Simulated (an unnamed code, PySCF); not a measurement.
Process, species as SMILES: Br[Si](Br)Br -> Br[Si]Br + Br atom (the Br-Si bond at the site shown breaks; other sites are not compared here)
Structures are relaxed separately at B3LYP-D3(BJ)/def2-TZVP in the unnamed code. Unstable Hartree-Fock reference: Br[Si]Br.

Wanted: bond dissociation energy (0 K, with B3LYP-D3(BJ) harmonic zero-point energies from PySCF), in eV. Cores are frozen in the correlated levels unless marked. UHF or UKS for open shells. No spin-orbit coupling. The frozen core is the preceding noble-gas configuration, with the filled d and f shells of earlier blocks. No relativistic terms. Basis-set limits of correlation are two-point, X^-3; Hartree-Fock from the larger set.

| level | program | bond dissociation energy (eV) |
|---|---|---|
| revPBE-D3(BJ)/def2-TZVPD | unnamed code + dftd3 | ? |
| B3LYP-D3(BJ)/def2-TZVPD | unnamed code + dftd3 | ? |
| PBE0-D3(BJ)/def2-TZVPD | unnamed code + dftd3 | 2.55 |
| r2SCANh/def2-TZVPD | unnamed code | ? |
| B2GP-PLYP-D4/def2-TZVPD | unnamed code + dftd4 | 2.32 |
| B2GP-PLYP/def2-TZVPD | unnamed code | 2.28 |
| SCS-MP2/def2-TZVPP | unnamed code | 2.24 |
| SCS-MP2/def2-TZVPPD | unnamed code | 2.25 |
| CCSD/6-31G* | unnamed code | ? |
| CCSD(T)/CBS(def2-TZVPP,def2-QZVPP) | unnamed code | 2.36 |

Problem. Some entries are withheld; supply them.

Solution. 
- revPBE-D3(BJ)/def2-TZVPD, bond dissociation energy (eV): 2.43
- B3LYP-D3(BJ)/def2-TZVPD, bond dissociation energy (eV): 2.30
- r2SCANh/def2-TZVPD, bond dissociation energy (eV): 2.64
- CCSD/6-31G*, bond dissociation energy (eV): 1.91
